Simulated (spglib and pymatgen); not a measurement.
```cif
data_Bi2O4Y4
_chemical_formula_sum 'Y4 Bi2 O4'
_space_group_name_H-M_alt 'I4/mmm'
_space_group_IT_number 139
_space_group_name_Hall '-I 4 2'
_cell_length_a 3.87122
_cell_length_b 3.87122
_cell_length_c 13.47262
_cell_angle_alpha 90.000
_cell_angle_beta 90.000
_cell_angle_gamma 90.000
loop_
_atom_site_label
_atom_site_type_symbol
_atom_site_symmetry_multiplicity
_atom_site_Wyckoff_symbol
_atom_site_fract_x
_atom_site_fract_y
_atom_site_fract_z
_atom_site_occupancy
Y1 Y 4 e 0.00000 0.00000 0.33158 1
Bi1 Bi 2 a 0.00000 0.00000 0.00000 1
O1 O 4 d 0.00000 0.50000 0.25000 1
```

### Question
Describe the stacking of atomic layers parallel to (110) and the surface mesh of an ideal cut.

### Answer
Surface mesh 5.475 Å × 7.271 Å, angle 112.1°, area 36.88 Å². The stacking repeats (up to a lateral shift) every 2.737 Å. Layers (atoms within 0.1 Å grouped), per mesh:

| layer | height (Å) | atoms | gap to next (Å) |
|---|---|---|---|
| 1 | 0.00 | O2 | 1.37 |
| 2 | 1.37 | Bi Y2 | 1.37 |

Coordinates from mp-1070510 of the Materials Project (computed, not measured). By spglib and pymatgen, symprec 0.01 Å.
